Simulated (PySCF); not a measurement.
PySCF job for BrHMgS, SMILES [SH][Mg][Br], TDDFT-PBE0/def2-SVPD. Coordinates come from a B3LYP-D3(BJ)/def2-TZVP optimisation. One conformer was computed; it need not be the lowest.

```python
import numpy as np
from pyscf import gto, scf, dft, tdscf

mol = gto.M(
    atom='''
    Mg    0.01541624    0.66893025    0.00000000
    Br   -0.00339519   -1.66634191   -0.00000000
    S     0.07508818    2.95265180   -0.00000000
    H    -1.26757400    3.05237501   -0.00000000
    ''',
    basis='def2-SVPD',
    charge=0,
    spin=0,
    symmetry=True,
    max_memory=1600,
    verbose=4,
)
mf = dft.RKS(mol, xc='pbe0').density_fit(auxbasis='def2-universal-jkfit')
mf.grids.level = 3
mf.conv_tol = 1e-9
mf.max_cycle = 100
mf.kernel()
mf.grids = dft.Grids(mol).set(level=1).build(with_non0tab=True)  # coarser grid for the response kernel
td = tdscf.TDDFT(mf)
td.singlet = True
td.nstates = 10
td.conv_tol = 1e-4
td.kernel(x0=td.get_init_guess(mf, 15))
td.analyze()
tt = tdscf.TDA(mf)
tt.singlet = False
tt.nstates = 4
tt.conv_tol = 1e-4
tt.kernel(x0=tt.get_init_guess(mf, 9))
tt.analyze(verbose=3)
```

Output:

```
PySCF version 2.14.0

[INPUT] verbose = 4
[INPUT] num. atoms = 4
[INPUT] num. electrons = 64
[INPUT] charge = 0
[INPUT] spin (= nelec alpha-beta = 2S) = 0
[INPUT] symmetry True subgroup None
[INPUT] Mole.unit = angstrom
[INPUT] Symbol           X                Y                Z      unit          X                Y                Z       unit  Magmom
[INPUT]  1 Mg     0.015416240000   0.668930250000   0.000000000000 AA    0.029132471471   1.264094968937   0.000000000000 Bohr   0.0
[INPUT]  2 Br    -0.003395190000  -1.666341910000   0.000000000000 AA   -0.006415979241  -3.148929839785   0.000000000000 Bohr   0.0
[INPUT]  3 S      0.075088180000   2.952651800000   0.000000000000 AA    0.141896095392   5.579703243204   0.000000000000 Bohr   0.0
[INPUT]  4 H     -1.267574000000   3.052375010000   0.000000000000 AA   -2.395367702619   5.768152798367   0.000000000000 Bohr   0.0

nuclear repulsion = 216.217633505451
point group symmetry = Cs
symmetry origin: [ 3.24796678e-09 -1.18107882e-09  0.00000000e+00]
symmetry axis x: [1.00000000e+00 1.49641844e-09 0.00000000e+00]
symmetry axis y: [-1.49641844e-09  1.00000000e+00  0.00000000e+00]
symmetry axis z: [0. 0. 1.]
num. orbitals of irrep A' = 68
num. orbitals of irrep A" = 29
number of shells = 39
number of NR pGTOs = 177
number of NR cGTOs = 97
basis = def2-SVPD
ecp = {}


******** <class 'pyscf.df.df_jk.DFSymAdaptedRKS'> ********
method = DFSymAdaptedRKS
initial guess = minao
damping factor = 0
level_shift factor = 0
DIIS = <class 'pyscf.scf.diis.CDIIS'>
diis_start_cycle = 1
diis_space = 8
diis_damp = 0
SCF conv_tol = 1e-09
SCF conv_tol_grad = None
SCF max_cycles = 100
direct_scf = False
XC library pyscf.dft.libxc version 7.1.2
    S. Lehtola, C. Steigemann, M. J. T. Oliveira, and M. A. L. Marques,  SoftwareX 7, 1–5 (2018)
XC functionals = pbe0
    C. Adamo and V. Barone,  J. Chem. Phys. 110, 6158 (1999)
    M. Ernzerhof and G. E. Scuseria,  J. Chem. Phys. 110, 5029 (1999)
radial grids:
    Treutler-Ahlrichs [JCP 102, 346 (1995); DOI:10.1063/1.469408] (M4) radial grids

becke partition: Becke, JCP 88, 2547 (1988); DOI:10.1063/1.454033
pruning grids: <function nwchem_prune>
grids dens level: 3
symmetrized grids: True
atomic radii adjust function: <function treutler_atomic_radii_adjust>
small_rho_cutoff = 0
Freeze 0 electrons in irreps []
    64 free electrons in irreps A' A"
Set gradient conv threshold to 3.16228e-05
Initial guess from minao.
tot grids = 67696
******** <class 'pyscf.df.df.DF'> ********
auxbasis = def2-universal-jkfit
init E= -3171.07137863667
HOMO (A") = -0.311959704258869  LUMO (A') = -0.097431027861318  gap/eV = 5.83762
cycle= 1 E= -3172.06711487946  delta_E= -0.996  |g|= 0.317  |ddm|= 2.39
HOMO (A") = -0.231112491843736  LUMO (A') = -0.0660040778796205  gap/eV = 4.49283
cycle= 2 E= -3172.0563488762  delta_E= 0.0108  |g|= 0.377  |ddm|= 1.31
HOMO (A") = -0.276950629471502  LUMO (A') = -0.0634069986016179  gap/eV = 5.81082
cycle= 3 E= -3172.10723618722  delta_E= -0.0509  |g|= 0.0346  |ddm|= 0.684
HOMO (A") = -0.27505388716006  LUMO (A') = -0.0640763826250383  gap/eV = 5.74099
cycle= 4 E= -3172.1074068998  delta_E= -0.000171  |g|= 0.00388  |ddm|= 0.037
HOMO (A") = -0.275483997319493  LUMO (A') = -0.063456175323958  gap/eV = 5.76957
cycle= 5 E= -3172.10741123716  delta_E= -4.34e-06  |g|= 0.00285  |ddm|= 0.0125
HOMO (A") = -0.275217277740377  LUMO (A') = -0.0634974217906983  gap/eV = 5.76119
cycle= 6 E= -3172.10741324354  delta_E= -2.01e-06  |g|= 0.000348  |ddm|= 0.00422
HOMO (A") = -0.275277932816442  LUMO (A') = -0.0635041957024658  gap/eV = 5.76266
cycle= 7 E= -3172.10741327464  delta_E= -3.11e-08  |g|= 0.000112  |ddm|= 0.000702
HOMO (A") = -0.275258793657721  LUMO (A') = -0.0634956213046709  gap/eV = 5.76237
cycle= 8 E= -3172.10741327899  delta_E= -4.35e-09  |g|= 2.17e-05  |ddm|= 0.000211
HOMO (A") = -0.27525909680475  LUMO (A') = -0.0634971508861484  gap/eV = 5.76234
cycle= 9 E= -3172.1074132792  delta_E= -2.08e-10  |g|= 4.77e-06  |ddm|= 3.57e-05
HOMO (A") = -0.275259341129025  LUMO (A') = -0.0634972012636594  gap/eV = 5.76234
Extra cycle  E= -3172.1074132792  delta_E= -2.27e-12  |g|= 4.17e-06  |ddm|= 1.19e-05
converged SCF energy = -3172.1074132792
tot grids = 22352


******** <class 'pyscf.tdscf.rks.TDDFT'> for <class 'pyscf.df.df_jk.DFSymAdaptedRKS'> ********
nstates = 10 singlet
deg_eia_thresh = 1.000e-03
wfnsym = None
conv_tol = 0.0001
eigh lindep = 1e-12
eigh level_shift = 0
eigh max_cycle = 100


Excitation energies (eV)
[4.4846084  5.45874316 5.46595157 5.48520668 5.76104067 6.3380419
 6.35162154 6.48987535 6.59164829 6.71201029]

** Singlet excitation energies and oscillator strengths **
Excited State   1:   A"      4.48461 eV    276.47 nm  f=0.0328
      32 -> 33        0.70426
Excited State   2:   A'      5.45874 eV    227.13 nm  f=0.0364
      31 -> 33        0.70174
Excited State   3:   A"      5.46595 eV    226.83 nm  f=0.0462
      30 -> 33       -0.70299
Excited State   4:   A"      5.48521 eV    226.03 nm  f=0.0000
      32 -> 34       -0.69904
Excited State   5:   A'      5.76104 eV    215.21 nm  f=0.0766
      29 -> 33        0.54983
      32 -> 35        0.43568
Excited State   6:   A"      6.33804 eV    195.62 nm  f=0.0128
      32 -> 36       -0.64977
      32 -> 37       -0.21903
      32 -> 38        0.10253
Excited State   7:   A'      6.35162 eV    195.20 nm  f=0.2984
      29 -> 33        0.37601
      29 -> 34        0.18661
      29 -> 36       -0.10692
      31 -> 34       -0.21259
      32 -> 35       -0.49815
Excited State   8:   A"      6.48988 eV    191.04 nm  f=0.0000
      30 -> 34       -0.70216
Excited State   9:   A'      6.59165 eV    188.09 nm  f=0.0473
      28 -> 33       -0.13345
      29 -> 34        0.19599
      30 -> 35       -0.28894
      31 -> 34        0.57636
Excited State  10:   A'      6.71201 eV    184.72 nm  f=0.0921
      29 -> 33       -0.13432
      29 -> 34        0.63606
      30 -> 35        0.12969
      31 -> 34       -0.11951
      32 -> 35        0.16092

** Transition electric dipole moments (AU) **
state          X           Y           Z        Dip. S.      Osc.
  1         0.0000      0.0000      0.5464      0.2985      0.0328
  2         0.5170     -0.0720      0.0000      0.2725      0.0364
  3        -0.0000      0.0000     -0.5876      0.3453      0.0462
  4        -0.0000     -0.0000     -0.0136      0.0002      0.0000
  5         0.1399      0.7232     -0.0000      0.5425      0.0766
  6         0.0000      0.0000      0.2875      0.0827      0.0128
  7        -0.0237      1.3845     -0.0000      1.9174      0.2984
  8         0.0000      0.0000     -0.0165      0.0003      0.0000
  9         0.0166      0.5412     -0.0000      0.2932      0.0473
 10        -0.2919     -0.6890     -0.0000      0.5600      0.0921

** Transition velocity dipole moments (imaginary part, AU) **
state          X           Y           Z        Dip. S.      Osc.
  1         0.0000      0.0000      0.0873      0.0076      0.0308
  2         0.1025     -0.0148     -0.0000      0.0107      0.0356
  3        -0.0000     -0.0000     -0.1167      0.0136      0.0452
  4         0.0000      0.0000     -0.0041      0.0000      0.0001
  5         0.0299      0.1589     -0.0000      0.0262      0.0824
  6        -0.0000     -0.0000      0.0711      0.0050      0.0145
  7        -0.0047      0.3295      0.0000      0.1086      0.3101
  8         0.0000      0.0000     -0.0036      0.0000      0.0000
  9         0.0041      0.1326      0.0000      0.0176      0.0484
 10        -0.0709     -0.1711     -0.0000      0.0343      0.0927

** Transition magnetic dipole moments (imaginary part, AU) **
state          X           Y           Z
  1        -0.5632     -0.0203      0.0000
  2        -0.0000     -0.0000     -0.3892
  3        -0.2830      0.0066      0.0000
  4         0.0664      0.2403     -0.0000
  5        -0.0000     -0.0000      0.1555
  6        -0.3745     -0.2443      0.0000
  7         0.0000      0.0000     -0.0949
  8        -0.0316      0.0009     -0.0000
  9         0.0000      0.0000     -0.1420
 10        -0.0000     -0.0000     -1.0021


******** <class 'pyscf.tdscf.rks.TDA'> for <class 'pyscf.df.df_jk.DFSymAdaptedRKS'> ********
nstates = 4 triplet
deg_eia_thresh = 1.000e-03
wfnsym = None
conv_tol = 0.0001
eigh lindep = 1e-12
eigh level_shift = 0
eigh max_cycle = 100


Excitation energies (eV)
[4.19177635 5.11344128 5.21623299 5.21633578]

** Triplet excitation energies and oscillator strengths **
Excited State   1:   A"      4.19178 eV    295.78 nm  f=0.0000
Excited State   2:   A'      5.11344 eV    242.47 nm  f=0.0000
Excited State   3:   A"      5.21623 eV    237.69 nm  f=0.0000
Excited State   4:   A'      5.21634 eV    237.68 nm  f=0.0000
```

The run converged.
